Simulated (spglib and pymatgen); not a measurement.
Film: HoTm3, P6₃/mmc (No. 194), a = b = 7.0783 Å, c = 5.6889 Å, α = β = 90.00°, γ = 120.00°.

Substrate: TiO2, P4₂/mnm (No. 136), a = b = 4.5998 Å, c = 2.9592 Å, α = β = γ = 90.00°; face (110).

Q: Find a small coincidence cell for low-index faces of HoTm3 on TiO2 (110), and its misfit.

A: One answer among several that fit: lattice matching after Zur and McGill, cells up to 250 Å², about 3 % in length and 1 % in angle, strain as put on the film; geometry alone, chemistry at the interface ignored.

```
film face  film meshes  substrate meshes  area (Å²)  side 1 (Å)  side 2 (Å)  angle (°)  strain 1 (%)  strain 2 (%)
---------  -----------  ----------------  ---------  ----------  ----------  ---------  ------------  ------------
(001)             none                 –          –           –           –          –             –             –
(100)                6                12      231.0        8.88       26.19       83.5          -2.2          -2.3
(110)             none                 –          –           –           –          –             –             –
(101)             none                 –          –           –           –          –             –             –
```

TiO2: Coordinates from mp-2657 of the Materials Project (computed, not measured).

Coordinates from mp-1184899 of the Materials Project (computed, not measured). (spglib and pymatgen; tolerance 0.01 Å.)
